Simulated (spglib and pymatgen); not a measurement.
Na3MoO4F structure problem

This cell was written in a non-standard basis with a shifted origin.

```
CELL_PARAMETERS angstrom
     -5.66471     7.61202    13.04213
      0.00000     0.00000    13.04213
      5.66471     0.00000   -13.04213
ATOMIC_POSITIONS crystal
  F  0.94602 0.11490 0.23265
  F  0.94602 0.64926 0.73265
  F  0.44602 0.64502 0.72841
  F  0.44602 0.11066 0.22841
  Mo 0.94602 0.17321 0.93979
  Mo 0.94602 0.00523 0.43979
  Mo 0.44602 0.75469 0.52127
  Mo 0.44602 0.58671 0.02127
  Na 0.44602 0.04562 0.00350
  Na 0.65645 0.43059 0.67094
  Na 0.73559 0.97063 0.79012
  Na 0.73559 0.32933 0.29012
  Na 0.65645 0.78929 0.17094
  Na 0.23559 0.78929 0.75008
  Na 0.94602 0.71430 0.95756
  Na 0.23559 0.43059 0.25008
  Na 0.44602 0.26024 0.50350
  Na 0.15645 0.97063 0.21098
  Na 0.15645 0.32933 0.71098
  Na 0.94602 0.49968 0.45756
  O  0.94602 0.24833 0.55470
  O  0.94602 0.69153 0.12098
  O  0.25360 0.41876 0.72752
  O  0.44602 0.51159 0.40636
  O  0.75360 0.03994 0.34870
  O  0.44602 0.06839 0.84008
  O  0.25360 0.71998 0.22752
  O  0.13844 0.34116 0.23354
  O  0.94602 0.84929 0.62098
  O  0.13844 0.03994 0.73354
  O  0.63844 0.41876 0.11236
  O  0.75360 0.34116 0.84870
  O  0.44602 0.59999 0.90636
  O  0.94602 0.15993 0.05470
  O  0.63844 0.71998 0.61236
  O  0.44602 0.91063 0.34008
```

**Question.** Determine the space group and list the independent atoms.

**Answer.** Orthorhombic, point group mmm, Pearson symbol oP36; the primitive cell holds 36 atoms. Sites, in one of the equivalent choices of origin:

Space group Pnma (No. 62); a = 5.665 Å, b = 7.612 Å, c = 13.042 Å, α = β = γ = 90.00°

```tsv
atom	site	symmetry	x	y	z
Na	4c	.m.	0.2270	0.2500	0.6073
Na	8d	1	0.2300	0.5396	0.3206
Mo	4c	.m.	0.2093	0.2500	0.0840
O	4c	.m.	0.1758	0.7500	0.4558
O	8d	1	0.3106	0.0576	0.1506
O	4c	.m.	0.3905	0.2500	0.4211
F	4c	.m.	0.0021	0.2500	0.7672
```

Coordinates from mp-1194849 of the Materials Project (computed, not measured). (spglib and pymatgen; tolerance 0.01 Å.)
